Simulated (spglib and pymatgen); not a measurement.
Simulated powder pattern, Fe Kα, λ = 1.93735 Å (kinematic, ideal powder, no thermal factors, no anomalous dispersion; the 14 strongest lines at most, above 1 %, up to 2θ = 90°):

| 2θ (°) | I/Imax (%) |
|---|---|
| 31.78 | 8.5 |
| 32.13 | 14 |
| 34.80 | 8.5 |
| 38.89 | 100 |
| 39.77 | 16 |
| 41.63 | 37 |
| 44.71 | 42 |
| 46.20 | 9.1 |
| 60.02 | 11 |
| 64.13 | 9.2 |
| 64.45 | 16 |
| 69.97 | 13 |
| 83.62 | 8.9 |
| 84.88 | 11 |

Problem. Pick the candidate that matches the pattern.
A. LaPm3, I4/mmm (No. 139), a = b = 5.2309 Å, c = 10.3531 Å, α = β = γ = 90.00°
B. GaAg3, P-6m2 (No. 187), a = b = 2.9379 Å, c = 9.1161 Å, α = β = 90.00°, γ = 120.00°
C. La5Ga3, P4/ncc, origin choice 1 (No. 130), a = b = 8.0542 Å, c = 14.8151 Å, α = β = γ = 90.00°
D. GaSb, P6₃mc (No. 186), a = b = 4.3205 Å, c = 7.1330 Å, α = β = 90.00°, γ = 120.00°

Solution. C, La5Ga3, P4/ncc, origin choice 1 (No. 130), a = b = 8.0542 Å, c = 14.8151 Å, α = β = γ = 90.00°

Other candidates: LaPm3, DFT-relaxed, Materials Project mp-1185133; GaSb, DFT-relaxed, Materials Project mp-1018059; GaAg3, DFT-relaxed, Materials Project mp-1224795.

Coordinates from mp-672217 of the Materials Project (computed, not measured). Worked out with spglib and pymatgen to 0.01 Å.
